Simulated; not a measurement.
**Whose spectrum is this?**

Method: PBE, independent particles, with spin-orbit coupling, line width 0.05 eV (Gaussian); metals get a typed carrier damping. The response is along the first axis of the cell.

E (eV), absorbance (%) and a bar:
```
     0.00       0.00 
     0.25       0.00 
     0.50       0.00 
     0.75       0.00 
     1.00       0.00 
     1.25       0.00 
     1.50       0.00 
     1.75       0.00 
     2.00       0.00 
     2.25       0.00 
     2.50       0.01 
     2.75       0.77 #
     3.00       2.67 ####
     3.25       2.51 ####
     3.50       2.36 ####
     3.75       2.02 ###
     4.00       4.81 #######
     4.25       5.30 ########
     4.50       7.94 ############
     4.75       7.15 ###########
     5.00       8.51 #############
     5.25      20.05 ##############################
     5.50       9.79 ###############
     5.75       6.96 ##########
     6.00       5.52 ########
     6.25       4.90 #######
     6.50       9.56 ##############
     6.75      10.72 ################
     7.00       8.62 #############
     7.25       7.87 ############
     7.50       8.34 ############
     7.75       7.32 ###########
     8.00       8.90 #############
     8.25       8.28 ############
     8.50       7.95 ############
     8.75       7.36 ###########
     9.00       9.25 ##############
     9.25       6.48 ##########
     9.50       7.93 ############
     9.75       5.04 ########
    10.00       7.05 ###########
    10.25       6.38 ##########
    10.50       6.96 ##########
    10.75       4.48 #######
    11.00       4.10 ######
    11.25       5.88 #########
    11.50       7.44 ###########
    11.75       7.54 ###########
    12.00       6.58 ##########
```

**Question.** All candidates were run at this level. Which one is shown?
A. InS sheet (C2/m)
B. MgH2O2 sheet (P3m1)
C. CdH2S2 sheet (P-3m1)

**Answer.** C. CdH2S2 sheet (P-3m1): least direct gap 2.55 eV, static polarisability 1.94 Å, strongest peak along the first axis at 5.25 eV. The others: InS sheet (C2/m), least direct gap 2.08 eV, static polarisability 2.98 Å, strongest peak along the first axis at 5.19 eV; MgH2O2 sheet (P3m1), least direct gap 3.78 eV, static polarisability 0.62 Å, strongest peak along the first axis at 11.04 eV.

Cells made by substitution are models, which may or may not match a known phase.

Measured cost of this study's runs, whether or not they are used above (cutoff 420 eV), on shared hosts:

| run | level | formula | atoms | k-mesh | dense mesh | hardware | wall time |
| --- | --- | --- | --- | --- | --- | --- | --- |
| cell relaxation | PBE | CdH2S2 | 5 | 7×7×1 | – | 4 threads of Intel Xeon Platinum 8488C (Sapphire Rapids) | 16 s |
| SCF and bands | PBE | CdH2S2 | 5 | 7×7×1 | – | 4 threads of Intel Xeon Platinum 8488C (Sapphire Rapids) | 3.3 s |
| SCF and optical response | PBE, spin-orbit | CdH2S2 | 5 | 7×7×1 | 12×12×1 | 4 threads of Intel Xeon Platinum 8488C (Sapphire Rapids) | 2.3 min |
| cell relaxation | PBE | InS | 4 | 7×7×1 | – | 4 threads of Intel Xeon Platinum 8259CL at 2.50GHz (Skylake/Cascade Lake) | 29 s |
| SCF and bands | PBE | InS | 4 | 7×7×1 | – | 4 threads of Intel Xeon Platinum 8259CL at 2.50GHz (Skylake/Cascade Lake) | 7.8 s |
| SCF and optical response | PBE, spin-orbit | InS | 4 | 7×7×1 | 14×14×1 | 4 threads of Intel Xeon Platinum 8259CL at 2.50GHz (Skylake/Cascade Lake) | 9 min |
| cell relaxation | PBE | MgH2O2 | 5 | 9×9×1 | – | 4 threads of AMD EPYC 7R43 (Zen 3) | 9.1 s |
| SCF and bands | PBE | MgH2O2 | 5 | 9×9×1 | – | 4 threads of AMD EPYC 7R43 (Zen 3) | 4.6 s |
| SCF and optical response | PBE, spin-orbit | MgH2O2 | 5 | 9×9×1 | 12×12×1 | 4 threads of AMD EPYC 7R43 (Zen 3) | 89 s |

[Logs are printed without paths, hosts, clocks, repeated set-up lines and the standing remarks that a program may print on its own settings, such as how far it seeks lower states.]
